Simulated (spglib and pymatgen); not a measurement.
Space group P-4m2 (No. 115); a = b = 7.764 Å, c = 5.500 Å, α = β = γ = 90.00°

```csv
atom,site,symmetry,x,y,z
Ta,1a,-4m2,0.0000,0.0000,0.0000
V,1b,-4m2,0.5000,0.5000,0.0000
Cu,4h,..2,0.2538,0.2538,0.0000
Cu,1d,-4m2,0.0000,0.0000,0.5000
Cu,1c,-4m2,0.5000,0.5000,0.5000
S,4k,.m.,0.2672,0.5000,0.2341
S,4j,.m.,0.2443,0.0000,0.2433
```

In the conventional cell, repeated periodically, the Cu atom at (0.0000, 0.0000, 0.5000) of the first cell is removed; no atom relaxes.

Task: Which space group has the crystal after this change?

Result: Tetragonal, point group -42m (order 8, from 8), Pearson symbol tP15. (No energy is implied.) Sites in one of the equivalent settings:

Space group P-4m2 (No. 115); a = 7.7644 Å, b = 7.7644 Å, c = 5.4999 Å, α = 90.00°, β = 90.00°, γ = 90.00°

```tsv
atom	site	symmetry	x	y	z
Ta	1a	-4m2	0.0000	0.0000	0.0000
V	1b	-4m2	0.5000	0.5000	0.0000
Cu	4h	..2	0.2538	0.2538	0.0000
Cu	1c	-4m2	0.5000	0.5000	0.5000
S	4k	.m.	0.2672	0.5000	0.2341
S	4j	.m.	0.2443	0.0000	0.2433
```

Structure: Materials Project mp-1217849, relaxed with DFT. Worked out with spglib and pymatgen to 0.01 Å.
